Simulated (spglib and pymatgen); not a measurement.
## K₃FeF₆ in Fm-3m

```cif
data_F24Fe4K12
_chemical_formula_sum 'K12 Fe4 F24'
_space_group_name_H-M_alt 'Fm-3m'
_space_group_IT_number 225
_space_group_name_Hall '-F 4 2 3'
_cell_length_a 8.76187
_cell_length_b 8.76187
_cell_length_c 8.76187
_cell_angle_alpha 90.000
_cell_angle_beta 90.000
_cell_angle_gamma 90.000
loop_
_atom_site_label
_atom_site_type_symbol
_atom_site_symmetry_multiplicity
_atom_site_Wyckoff_symbol
_atom_site_fract_x
_atom_site_fract_y
_atom_site_fract_z
_atom_site_occupancy
K1 K 8 c 0.25000 0.25000 0.25000 1
K2 K 4 b 0.50000 0.50000 0.50000 1
Fe1 Fe 4 a 0.00000 0.00000 0.00000 1
F1 F 24 e 0.00000 0.00000 0.22029 1
```

Task: Do the factor-group analysis of the Γ-point phonons.

Result: Point group m-3m, 10 atoms in the primitive cell, 30 modes. Γ = A1g + Eg + T1g + 2T2g + 5T1u + T2u. Acoustic: T1u. IR active: 4T1u. Raman active: A1g + Eg + 2T2g. Silent: T1g + T2u. (Labels as in phonopy's character tables, standard setting.)

Task: State what symmetry allows for the dielectric, piezoelectric and elastic tensors.

Result: 
- Point group = m-3m
- Centre of inversion = yes
- Chiral (Sohncke) group = no
- Spontaneous polarisation = forbidden
- Dielectric tensor = 1 independent; non-zero ε11, ε22, ε33
- Piezoelectric tensor = all zero
- Elastic tensor = 3 independent; non-zero C11, C12, C13, C22, C23, C33, C44, C55, C66

(Cartesian frame: a along x, b in the xy plane; Voigt indices.)

Structure: Materials Project mp-1111491, relaxed with DFT. Worked out with spglib and pymatgen to 0.01 Å.
